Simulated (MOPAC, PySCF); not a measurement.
C2H2O2, SMILES `O=C=CO` (C–C–O–H torsion 104°), neutral singlet in the gas phase. 

Cartesian coordinates (Å):
```xyz
6

O      2.1550    -0.3181     0.5626
C      1.0898    -0.0628     0.1756
C     -0.1106     0.2380    -0.2793
O     -1.1779    -0.6279    -0.0602
H     -0.2300     1.1048    -0.9162
H     -1.7368    -0.2620     0.6364
```
Charge 0, multiplicity 1.

All levels are single points at this geometry (B3LYP-D3(BJ)/def2-TZVP); Pople sets use spherical d functions. Orbital energies aren't observables, and empty levels follow the basis.

AM1 in MOPAC gives dipole (D) = 1.68.

Estimate the dipole (D) from each of these levels: B3LYP-D3(BJ)/def2-TZVP in PySCF; B3LYP/3-21G in PySCF; B3LYP/6-311+G** in PySCF; B3LYP/6-31G* in PySCF; BP86/6-31G* in PySCF; M06-2X/6-31G* in PySCF; PBE/6-31G* in PySCF; SVWN5/6-31G* in PySCF; HF/3-21G in PySCF; HF/6-31G* in PySCF; PM6 in MOPAC; PM7 in MOPAC.


| level | dipole (D) |
|---|---|
| B3LYP-D3(BJ)/def2-TZVP in PySCF | 2.09 |
| B3LYP/3-21G in PySCF | 2.16 |
| B3LYP/6-311+G** in PySCF | 2.18 |
| B3LYP/6-31G* in PySCF | 2.12 |
| BP86/6-31G* in PySCF | 2.04 |
| M06-2X/6-31G* in PySCF | 2.18 |
| PBE/6-31G* in PySCF | 2.02 |
| SVWN5/6-31G* in PySCF | 2.11 |
| HF/3-21G in PySCF | 2.57 |
| HF/6-31G* in PySCF | 2.46 |
| PM6 in MOPAC | 1.77 |
| PM7 in MOPAC | 1.68 |
